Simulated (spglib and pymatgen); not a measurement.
Space group P2₁/m (No. 11); a = 7.6640 Å, b = 6.0631 Å, c = 10.0499 Å, α = γ = 90.00°, β = 91.14°

| atom | site | symmetry | x | y | z |
|---|---|---|---|---|---|
| K | 2e | m | 0.0036 | 0.2500 | 0.6927 |
| K | 2e | m | 0.3102 | 0.2500 | 0.4182 |
| K | 2e | m | 0.8597 | 0.2500 | 0.0809 |
| Eu | 2e | m | 0.4864 | 0.7500 | 0.2165 |
| V | 2e | m | 0.3117 | 0.2500 | 0.0727 |
| V | 2e | m | 0.7403 | 0.2500 | 0.4096 |
| O | 2e | m | 0.5278 | 0.2500 | 0.0287 |
| O | 2e | m | 0.1956 | 0.2500 | 0.9232 |
| O | 4f | 1 | 0.2621 | 0.0147 | 0.1672 |
| O | 2e | m | 0.0367 | 0.7500 | 0.5943 |
| O | 2e | m | 0.6713 | 0.2500 | 0.5751 |
| O | 4f | 1 | 0.6610 | 0.0120 | 0.3295 |

Task: Treat the ions as point charges K +1, Eu +3, V +5, O -2: what are the Madelung potentials and the lattice sum per formula unit?

Result: Ewald energy -522.87 eV per K3EuV2O8 (-50449 kJ/mol). Potentials: K (2e at 0.004, 0.250, 0.693) -12.66 V, K (2e at 0.310, 0.250, 0.418) -10.20 V, K (2e at 0.860, 0.250, 0.081) -10.04 V, Eu (2e) -29.05 V, V (2e at 0.312, 0.250, 0.073) -51.40 V, V (2e at 0.740, 0.250, 0.410) -52.27 V, O (2e at 0.528, 0.250, 0.029) 27.50 V, O (2e at 0.196, 0.250, 0.923) 25.05 V, O (4f at 0.262, 0.015, 0.167) 25.07 V, O (2e at 0.037, 0.750, 0.594) 24.09 V, O (2e at 0.671, 0.250, 0.575) 24.94 V, O (4f at 0.661, 0.012, 0.330) 25.98 V (zero of potential: the cell average). This is the point-charge term alone, without repulsion, polarisation or covalency.

Coordinates from mp-542181 of the Materials Project (computed, not measured). By spglib and pymatgen, symprec 0.01 Å.
